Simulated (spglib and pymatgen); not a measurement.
```cif
data_As2O2Ru2Sm2
_chemical_formula_sum 'Sm2 As2 Ru2 O2'
_space_group_name_H-M_alt 'P4/nmm :1'
_space_group_IT_number 129
_space_group_name_Hall 'P 4ab 2ab -1ab'
_cell_length_a 4.11848
_cell_length_b 4.11848
_cell_length_c 8.15481
_cell_angle_alpha 90.000
_cell_angle_beta 90.000
_cell_angle_gamma 90.000
loop_
_space_group_symop_operation_xyz
  'x, y, z'
  '-y+1/2, x+1/2, z'
  '-x, -y, z'
  'y+1/2, -x+1/2, z'
  'x+1/2, -y+1/2, -z'
  '-y, -x, -z'
  '-x+1/2, y+1/2, -z'
  'y, x, -z'
  '-x+1/2, -y+1/2, -z'
  'y, -x, -z'
  'x+1/2, y+1/2, -z'
  '-y, x, -z'
  '-x, y, z'
  'y+1/2, x+1/2, z'
  'x, -y, z'
  '-y+1/2, -x+1/2, z'
loop_
_atom_site_label
_atom_site_type_symbol
_atom_site_symmetry_multiplicity
_atom_site_Wyckoff_symbol
_atom_site_fract_x
_atom_site_fract_y
_atom_site_fract_z
_atom_site_occupancy
Sm1 Sm 2 c 0.50000 0.00000 0.36546 1
As1 As 2 c 0.00000 0.50000 0.16066 1
Ru1 Ru 2 a 0.00000 0.00000 0.00000 1
O1 O 2 b 0.50000 0.50000 0.50000 1
```

Question: Compute the powder pattern for Mo Kα radiation (λ = 0.71073 Å).

Answer: Simulated powder pattern, Mo Kα, λ = 0.71073 Å (kinematic, ideal powder, no thermal factors, no anomalous dispersion; the 30 strongest lines at most, above 1 %, up to 2θ = 45°):

```json
[
 {"2θ (°)": "5.00", "I/Imax (%)": "5.1", "hkl": "(001)"},
 {"2θ (°)": "10.00", "I/Imax (%)": "6.2", "hkl": "(002)"},
 {"2θ (°)": "11.09", "I/Imax (%)": "7.7", "hkl": "(101)"},
 {"2θ (°)": "14.02", "I/Imax (%)": "12", "hkl": "(110)"},
 {"2θ (°)": "14.09", "I/Imax (%)": "100", "hkl": "(102)"},
 {"2θ (°)": "14.89", "I/Imax (%)": "38", "hkl": "(111)"},
 {"2θ (°)": "15.02", "I/Imax (%)": "7.9", "hkl": "(003)"},
 {"2θ (°)": "17.25", "I/Imax (%)": "36", "hkl": "(112)"},
 {"2θ (°)": "18.02", "I/Imax (%)": "6.5", "hkl": "(103)"},
 {"2θ (°)": "19.87", "I/Imax (%)": "51", "hkl": "(200)"},
 {"2θ (°)": "22.43", "I/Imax (%)": "5.6", "hkl": "(104)"},
 {"2θ (°)": "24.45", "I/Imax (%)": "45", "hkl": "(212)"},
 {"2θ (°)": "24.57", "I/Imax (%)": "45", "hkl": "(114)"},
 {"2θ (°)": "25.01", "I/Imax (%)": "8.0", "hkl": "(203)"},
 {"2θ (°)": "26.95", "I/Imax (%)": "4.2", "hkl": "(213)"},
 {"2θ (°)": "28.25", "I/Imax (%)": "18", "hkl": "(220)"},
 {"2θ (°)": "30.14", "I/Imax (%)": "4.6", "hkl": "(214)"},
 {"2θ (°)": "31.70", "I/Imax (%)": "10", "hkl": "(302)"},
 {"2θ (°)": "31.96", "I/Imax (%)": "5.2", "hkl": "(106)"},
 {"2θ (°)": "32.08", "I/Imax (%)": "8.9", "hkl": "(311)"},
 {"2θ (°)": "32.28", "I/Imax (%)": "6.9", "hkl": "(205)"},
 {"2θ (°)": "33.29", "I/Imax (%)": "9.8", "hkl": "(312)"},
 {"2θ (°)": "36.51", "I/Imax (%)": "7.7", "hkl": "(206)"},
 {"2θ (°)": "37.70", "I/Imax (%)": "12", "hkl": "(322)"},
 {"2θ (°)": "37.78", "I/Imax (%)": "23", "hkl": "(314)"},
 {"2θ (°)": "37.92", "I/Imax (%)": "6.0", "hkl": "(216)"},
 {"2θ (°)": "38.19", "I/Imax (%)": "4.0", "hkl": "(225)"},
 {"2θ (°)": "40.38", "I/Imax (%)": "5.5", "hkl": "(400)"},
 {"2θ (°)": "41.91", "I/Imax (%)": "4.8", "hkl": "(226)"},
 {"2θ (°)": "42.97", "I/Imax (%)": "7.4", "hkl": "(412)"}
]
```

Coordinates from mp-1079308 of the Materials Project (computed, not measured). Analysis: spglib and pymatgen, 0.01 Å.
